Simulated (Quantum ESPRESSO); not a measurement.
Quick settings and what they miss: SrB6 (P1, 7 atoms in the cell)

Self-consistent single point.

```
CELL_PARAMETERS angstrom
      4.19021     0.00000     0.00000
      0.00000     4.19021     0.00000
      0.00000     0.00000     4.19021
ATOMIC_POSITIONS crystal
  Sr 0.00242 0.99769 0.99285
  B  0.21055 0.49933 0.48714
  B  0.80446 0.48865 0.51835
  B  0.49411 0.21700 0.47676
  B  0.49516 0.80050 0.51991
  B  0.49322 0.50797 0.21343
  B  0.50008 0.48887 0.79157
```

Computed with PBEsol, GBRV 1.5 ultrasoft (PBESOL) pseudopotentials (plane waves; Quantum ESPRESSO).

Base settings: ecutwfc = 40 Ry; ecutrho = 200 Ry; occupations = smearing; smearing = fermi-dirac; degauss = 0.0073499 Ry; potentials = {Sr: sr_pbesol_v1.uspp.F.UPF, B: b_pbesol_v1.4.uspp.F.UPF}; K_POINTS = automatic 5 5 5 0 0 0; conv_thr = 1e-10 Ry; mixing_beta = 0.7.

Tight run (finer mesh or higher cutoff; not a proven limit): ecutwfc: 40 Ry → 56 Ry; ecutrho: 200 Ry → 280 Ry; conv_thr: 1e-10 Ry → 7.3e-11 Ry; K_POINTS: automatic 5 5 5 0 0 0 → automatic 7 7 7 0 0 0. It gave Fermi level (on the code's own zero) 8.83 eV; pressure 0.45 GPa; largest force (vector length) 3.268 eV/Å.

Quick runs, as changes from the base:
- A: the base itself
- B: smearing: fermi-dirac → marzari-vanderbilt; degauss: 0.0073499 Ry → 0.0099958 Ry; K_POINTS: automatic 5 5 5 0 0 0 → automatic 4 4 4 0 0 0
- C: ecutwfc: 40 Ry → 24 Ry; ecutrho: 200 Ry → 120 Ry; smearing: fermi-dirac → gaussian; degauss: 0.0073499 Ry → 0.0147 Ry; pseudopotentials: {Sr: sr_pbesol_v1.uspp.F.UPF, B: b_pbesol_v1.4.uspp.F.UPF} → {Sr: sr_lda_v1.uspp.F.UPF, B: b_lda_v1.4.uspp.F.UPF}; K_POINTS: automatic 5 5 5 0 0 0 → automatic 3 3 3 0 0 0 [LDA (PZ)]
- D: ecutwfc: 40 Ry → 28 Ry; ecutrho: 200 Ry → 140 Ry; pseudopotentials: {Sr: sr_pbesol_v1.uspp.F.UPF, B: b_pbesol_v1.4.uspp.F.UPF} → {Sr: sr_lda_v1.uspp.F.UPF, B: b_lda_v1.4.uspp.F.UPF}; K_POINTS: automatic 5 5 5 0 0 0 → automatic 4 4 4 1 1 1 [LDA (PZ)]
- E: ecutwfc: 40 Ry → 32 Ry; ecutrho: 200 Ry → 160 Ry; smearing: fermi-dirac → gaussian; degauss: 0.0073499 Ry → 0.036749 Ry; K_POINTS: automatic 5 5 5 0 0 0 → automatic 6 6 6 1 1 1

Energies are extrapolated to zero smearing width, which holds to low order in the width alone (under cold and Methfessel-Paxton smearing the free energy itself is taken).

Dashes: time of B, C, D, under 30 s; energy of C, D, another energy zero.

† marks runs with another functional, U, potentials or spin treatment: their distance from the tight run is not a convergence error alone.

The count of work is k-points × plane waves × bands × iterations; it is no time. Core times come from one kind of shared machine and are given to one figure; runs under 30 s give none.

The starting cell comes from a database of computed structures (which also holds hypothetical and non-ambient phases and stackings), without a prior relaxation at this level. Its atoms were displaced at random from the sites of space group no. 221. In the base run, forces exceed 1 eV/Å.

| run | energy less tight (meV/atom) | pressure less tight (GPa) | largest miss in a force vector (eV/Å) | count of work / tight | core time / tight (rough) |
|---|---|---|---|---|---|
| A | 3.5 | 0.11 | 0.012 | 0.22 | 0.2 |
| B | 8.5 | 0.08 | 0.027 | 0.13 | – |
| C† | – | -9.20 | 0.498 | 0.023 | – |
| D† | – | -6.37 | 0.203 | 0.066 | – |
| E | 9.7 | -0.68 | 0.028 | 0.27 | 0.3 |

Among the runs at the tight run's level, the energy misses run from 3.5 to 9.7 meV/atom.

Left out of this page: 1 run of the series outside the window shown, repeating another row's setting, or not comparable.
